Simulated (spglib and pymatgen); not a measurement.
Sr(NdSe2)2: a form to analyse

Space group I-42d (No. 122); a = b = 9.052 Å, c = 9.040 Å, α = β = γ = 90.00°

```csv
atom,site,symmetry,x,y,z
Sr,4b,-4..,0.0000,0.0000,0.5000
Nd,8d,.2.,0.2500,0.3733,0.3750
Se,16e,1,0.1741,0.0751,0.1916
```

Question: Treat the ions as point charges Sr +2, Nd +3, Se -2: what are the Madelung potentials and the lattice sum per formula unit?

Answer: Ewald energy -152.74 eV per Sr(NdSe2)2 (-14737 kJ/mol). Potentials: Sr (4b) -17.29 V, Nd (8d) -23.41 V, Se (16e) 16.30 V (zero of potential: the cell average). This is the point-charge term alone, without repulsion, polarisation or covalency.

The structure is the DFT-relaxed one (GGA, GGA+U or r2SCAN) of Materials Project entry mp-39033. Worked out with spglib and pymatgen to 0.01 Å.
